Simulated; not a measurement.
DFT, PBE, plane waves, the program's default PAW files: CaClF, atoms displaced (from the phase in space group 129, mp-27546) (F2Cl2Ca2), 6 atoms. Basis and mesh were picked for this test and aren't claimed converged.

| Property | Result |
|---|---|
| cell | 3.88, 3.88, 6.84 Å; 90, 90, 90° |
| distance to the nearest atom | 2.28 to 2.88 Å |
| task | single point |
| k mesh | 6×6×4 |
| hamiltonian.xc | pbe |
| kind of files | paw |
| scf.occupations.method | fermi_dirac |
| scf.occupations.width | 0.05 eV |
| output.forces | true |
| binding of workers (--pin) | off |
| k-point pools (--kpoint-pools) | 1 |
| memory maximum (--max-ram) | 8GiB |
| accuracy | medium (default) |
| basis.precision | auto (default) |
| basis.xc_grid | 2 (default) |
| scf.eigensolver.kind | auto (default) |
| scf.mixing.algorithm | auto (default) |
| scf.mixing.preconditioner | auto (default) |
| scf.convergence.dr2_threshold | 1.02824e-07 (default) |
| scf.lower_state_search | light (default) |
| k-points after symmetry | 76 |
| bands at the start | 30 |
| electrons | 48 |
| plane waves at Γ | 2015 |
| cutoff (eV) | 420 |
| FFT grid | 27×27×48 |
| symmetry operations | 1 |

One run each. The counts of a restarted run leave out the earlier run.

All on 4 threads. Base settings, kept where nothing else is said: earlier_run = none (default) (scf.initial_density.chi_scale, scf.initial_density.normalization, checkpoint.read, checkpoint.density_extrapolation, kpoints.initial_grid not set). The settings tried:
- checkpoint.read = first.ck, earlier_run = first_atom_moved_ang=0.1 orbitals_saved=false, checkpoint.density_extrapolation = follow_atoms
- checkpoint.read = first.ck, earlier_run = first_atom_moved_ang=0.1 orbitals_saved=false, checkpoint.density_extrapolation = none
- kpoints.initial_grid = auto
- checkpoint.read = first.ck, earlier_run = first_atom_moved_ang=0.1 orbitals_saved=false
- checkpoint.read = first.ck, earlier_run = first_atom_moved_ang=0.03 orbitals_saved=false
- checkpoint.read = first.ck, earlier_run = first_atom_moved_ang=0.03 orbitals_saved=true, checkpoint.density_extrapolation = none
- checkpoint.read = first.ck, earlier_run = first_atom_moved_ang=0 orbitals_saved=false hamiltonian.xc=lda
- checkpoint.read = first.ck, earlier_run = first_atom_moved_ang=0 orbitals_saved=true scf.convergence.dr2_threshold=0.001
- checkpoint.read = first.ck, earlier_run = first_atom_moved_ang=0 orbitals_saved=false kpoints.mp_grid.grid=3×3×2
- scf.initial_density.chi_scale = 0.1
- the base settings
- checkpoint.read = first.ck, earlier_run = first_atom_moved_ang=0.3 orbitals_saved=false
- scf.initial_density.chi_scale = 0, scf.initial_density.normalization = cell
- checkpoint.read = first.ck, earlier_run = first_atom_moved_ang=0 orbitals_saved=false scf.convergence.dr2_threshold=0.001

Predict which of these converge in the fewest SCF iterations (all cycles of the run, searches included).

Fewest SCF iterations (all cycles of the run, searches included), with those close behind: checkpoint.read = first.ck, earlier_run = first_atom_moved_ang=0 orbitals_saved=true scf.convergence.dr2_threshold=0.001 (2); checkpoint.read = first.ck, earlier_run = first_atom_moved_ang=0 orbitals_saved=false scf.convergence.dr2_threshold=0.001 (3); checkpoint.read = first.ck, earlier_run = first_atom_moved_ang=0 orbitals_saved=false kpoints.mp_grid.grid=3×3×2 (5). Most among those that reach the base run's result: kpoints.initial_grid = auto (11); scf.initial_density.chi_scale = 0.1 (10); checkpoint.read = first.ck, earlier_run = first_atom_moved_ang=0.1 orbitals_saved=false, checkpoint.density_extrapolation = none (9); scf.initial_density.chi_scale = 0, scf.initial_density.normalization = cell (9); checkpoint.read = first.ck, earlier_run = first_atom_moved_ang=0.03 orbitals_saved=true, checkpoint.density_extrapolation = none (8); checkpoint.read = first.ck, earlier_run = first_atom_moved_ang=0.3 orbitals_saved=false (8). All converged.

```
setting                                                                                                                                   SCF iterations (all cycles of the run, searches included)  applications of H to a band        end
----------------------------------------------------------------------------------------------------------------------------------------  ---------------------------------------------------------  ---------------------------  ---------
checkpoint.read = first.ck, earlier_run = first_atom_moved_ang=0 orbitals_saved=true scf.convergence.dr2_threshold=0.001                                                                          2                        16940  converged
checkpoint.read = first.ck, earlier_run = first_atom_moved_ang=0 orbitals_saved=false scf.convergence.dr2_threshold=0.001                                                                         3                        33714  converged
checkpoint.read = first.ck, earlier_run = first_atom_moved_ang=0 orbitals_saved=false kpoints.mp_grid.grid=3×3×2                                                                                  5                        40155  converged
the base settings                                                                                                                                                                                 6                        37545  converged
checkpoint.read = first.ck, earlier_run = first_atom_moved_ang=0.03 orbitals_saved=false                                                                                                          6                        39479  converged
checkpoint.read = first.ck, earlier_run = first_atom_moved_ang=0.1 orbitals_saved=false                                                                                                           7                        45634  converged
checkpoint.read = first.ck, earlier_run = first_atom_moved_ang=0.1 orbitals_saved=false, checkpoint.density_extrapolation = follow_atoms                                                          7                        45634  converged
checkpoint.read = first.ck, earlier_run = first_atom_moved_ang=0 orbitals_saved=false hamiltonian.xc=lda                                                                                          7                        42161  converged
checkpoint.read = first.ck, earlier_run = first_atom_moved_ang=0.3 orbitals_saved=false                                                                                                           8                        47114  converged
checkpoint.read = first.ck, earlier_run = first_atom_moved_ang=0.03 orbitals_saved=true, checkpoint.density_extrapolation = none                                                                  8                        42122  converged
scf.initial_density.chi_scale = 0, scf.initial_density.normalization = cell                                                                                                                       9                        47206  converged
checkpoint.read = first.ck, earlier_run = first_atom_moved_ang=0.1 orbitals_saved=false, checkpoint.density_extrapolation = none                                                                  9                        52275  converged
scf.initial_density.chi_scale = 0.1                                                                                                                                                              10                        63290  converged
kpoints.initial_grid = auto                                                                                                                                                                      11                        44734  converged
```

Keys are those of the program.
